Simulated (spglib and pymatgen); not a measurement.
Space group Cmmm (No. 65); a = 9.6661 Å, b = 13.4743 Å, c = 3.9593 Å, α = β = γ = 90.00°

```tsv
atom	site	symmetry	x	y	z
La	4h	2mm	0.2873	0.5000	0.5000
La	4i	m2m	0.0000	0.3622	0.0000
C	4f	..2/m	0.2500	0.2500	0.5000
N	4g	2mm	0.3443	0.0000	0.0000
N	8q	..m	0.1721	0.3227	0.5000
Cl	4i	m2m	0.0000	0.1219	0.0000
```

All N atoms are moved by 0.15 Å along [110], the rest is kept.

Question: Which space group has the crystal after this change?

Answer: Monoclinic, point group m (order 2, from 8), Pearson symbol mP14. Sites in one of the equivalent settings:

Space group Pm (No. 6); a = c = 8.291 Å, b = 3.959 Å, α = γ = 90.00°, β = 108.69°

```tsv
atom	site	symmetry	x	y	z
La	1b	m	0.2127	0.5000	0.2127
La	1b	m	0.7873	0.5000	0.7873
La	1a	m	0.6378	0.0000	0.3622
La	1a	m	0.3622	0.0000	0.6378
C	1b	m	0.5000	0.5000	0.0000
C	1b	m	0.0000	0.5000	0.5000
N	1a	m	0.6376	0.0000	0.6557
N	1a	m	0.3262	0.0000	0.3443
N	1b	m	0.4766	0.5000	0.8494
N	1b	m	0.4872	0.5000	0.1506
N	1b	m	0.8313	0.5000	0.4947
N	1b	m	0.1325	0.5000	0.5053
Cl	1a	m	0.1219	0.0000	0.8781
Cl	1a	m	0.8781	0.0000	0.1219
```

Structure: Materials Project mp-567756, relaxed with DFT. (spglib and pymatgen; tolerance 0.01 Å.)
